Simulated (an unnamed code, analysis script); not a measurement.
## Free-standing triangular Ni monolayer, spacing 2.976 Å: anisotropy, cost against accuracy: cost of one run

unnamed code; unnamed-code DFT on spinors with self-consistent spin-orbit coupling, moments typed along an axis; PBEsol, PAW set soft_1; PAW set soft_1. The cell holds 1 atom.

The input, input.yaml:

```yaml
crystal:
  lattice:
    - [2.976, 0.0, 0.0]
    - [-1.488, 2.577292, 0.0]
    - [0.0, 0.0, 14.0]
  atoms:
    - { symbol: Ni, position: [0.0, 0.0, 0.5], spin: 1.01, spin_axis: [1.0, 0.0, 0.0] }
kpoints:
  mp_grid: { grid: [14, 14, 1] }
hamiltonian:
  xc: pbesol
  pseudopotentials: { kind: paw_fr, paw: { folder: soft_1 }, xc_functional: pbe }
scf:
  occupations: { method: fermi_dirac, width: 0.1 }
  max_iter: 120
  convergence: { dr2_threshold: 1.0e-08 }
  lower_state_search: "off"
basis:
  ecutwfc: 420.0
magnetization:
  noncollinear: true
  spin_orbit: true
output:
  hubbard: { sites: [{ species: Ni, l: d }] }
```

The run is started by

```
> dft run input.yaml --threads 1 --pin off --max-ram 2048MiB --backend cpu --events-out ev --progress --plain --runs-dir out
```

For reference, a run of the same kind (1 atom, 24 k-points, 26 bands, 2,027 plane waves and two-component spinors; 20 SCF cycles) took 34 s and 0.47 GiB on the same hardware.

Q: Estimate wall time and peak memory on 1 thread of Arm Neoverse V1, shared host.

A cutoff of 420 eV is a sphere of radius 10.5 Å⁻¹, so a cell of 107 Å³ holds about V·G³/6π² = 2,099 plane waves. Symmetry cuts the 14×14×1 mesh from 196 to 57 points. The run has 57 k-points, 26 bands, 2,027 plane waves and two-component spinors. Taking the work of a cycle as k-points × spins × bands × plane waves, that is 2.4 times the reference, or 80 s at the reference's 20 cycles. The run needed 22 SCF cycles, which makes it about 88 s. One copy of the wavefunctions takes 0.09 GiB at 16 bytes a coefficient, against 0.038 GiB in the reference; grids, projectors and work arrays come on top. Measured: about 75 s, with a peak of 0.6 GiB. The estimate holds within 25 %.

[Logs and program files are shortened in this print: banners, set-up blocks, solver, clock and traceback lines can be left out without a mark of their own.]

[Logs are printed without paths, hosts, clocks, repeated set-up lines and the standing remarks that a program may print on its own settings, such as how far it seeks lower states.]

[Hosts, paths, dates, database ids (printed as entryN), source tags and the programs' standing remarks are cut or masked in the printed files.]
